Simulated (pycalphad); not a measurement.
CALPHAD calculation (pycalphad, COST 507 light-alloy database (1999)), 1 atm. These are 1990s assessments: newer ones move some temperatures and phases. Amounts are mole fractions of atoms.

Give the equilibrium state of Zn-44.5Mg (at.%) at 277 °C.


```
T = 550.00 K, P = 101325 Pa, N = 1 mol of atoms
G = -31613 J/mol, H = -3426 J/mol, S = 51.25 J/(mol K)  (SER reference)
chemical potentials (J/mol): Zn -40541, Mg -20477
phase             fraction      x(Zn)      x(Mg)
MGZN                0.5625     0.5200     0.4800
MG2ZN3              0.4375     0.6000     0.4000
```

Give the equilibrium state of Zn-44.5Mg (at.%) at 357 °C.

MG2ZN3, fraction 0.848, with 40.0 Mg at.%; LIQUID, fraction 0.152, with 69.7 Mg at.%.

Database names, with the compositions (at.%) that they take in these runs: MG2ZN3: Zn 60 Mg 40; MGZN: Zn 52 Mg 48.
